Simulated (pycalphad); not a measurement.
Computed with pycalphad from the COST 507 light-alloy database (1999), at 1 atm. These are 1990s assessments: newer ones move some temperatures and phases. Kinetics are ignored, which matters at the lower temperatures.

Molar enthalpy of Al-1.03Mn-8.67Fe (at.%) in equilibrium (SER reference):

```csv
T (°C),H (kJ/mol),phases
1577,51.31,liquid
1502,48.83,liquid
1427,46.35,liquid
1352,43.89,liquid
1277,41.44,liquid
1202,38.99,liquid
1127,36.56,liquid
1052,34.13,liquid
977,30.24,liquid + AL13FE4
902,24.79,liquid + AL13FE4
827,20.58,liquid + AL13FE4
752,17.03,liquid + AL13FE4
677,13.89,liquid + AL13FE4
602,4.45,fcc + AL13FE4 + AL6MN
527,1.99,fcc + AL13FE4 + AL6MN
452,-0.34,fcc + AL13FE4 + AL6MN
377,-2.57,fcc + AL13FE4 + AL6MN
302,-4.73,fcc + AL13FE4 + AL6MN
227,-6.83,fcc + AL13FE4 + AL6MN
```

Cooling from 1052 °C to 602 °C, across the freezing range, releases 29.7 kJ/mol, or 997 J/g. The slope is 32 J/(mol K) in the liquid and 33 J/(mol K) just below the solidus, where it includes any heat of precipitation. Liquidus 1001 °C, solidus 654 °C. Changes were sought between steps of 75 K, so a narrower field can be missed.

Database names, with the compositions (at.%) that they take in these runs: AL13FE4: Al 76 Fe 21-24 Mn 1; AL6MN: Al 86 Fe 8-10 Mn 4-6.
